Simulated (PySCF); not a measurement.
Gas-phase reaction: 2 (CH3)3SiH + C4H10 (n-butane) → 2 Si(CH3)4 + 2 CH3

Computed with PySCF and rigid-rotor harmonic-oscillator thermochemistry at 1 bar. † marks an energy on the PBE0/def2-TZVP geometry and frequencies; other levels use their own. CCSD(T) freezes the core. Open shells (unrestricted): CH3 (multiplicity 2); the rest are closed-shell singlets. CCSD(T) isn't extrapolated to the basis-set limit.

CCSD(T)/def2-SVP† gives ΔH°(298 K) = 312 kJ.

Question: What do PBE0/def2-TZVP, PBE0/def2-SVP†, PBE/def2-TZVP† give?

Answer: PBE0/def2-TZVP: 289 kJ; PBE0/def2-SVP†: 316 kJ; PBE/def2-TZVP†: 296 kJ. For scale, ΔH°(298 K) is 312 kJ at this level, 294 kJ at ωB97M-V/def2-TZVP†, and runs from 176 to 575 kJ over the 18 levels computed.
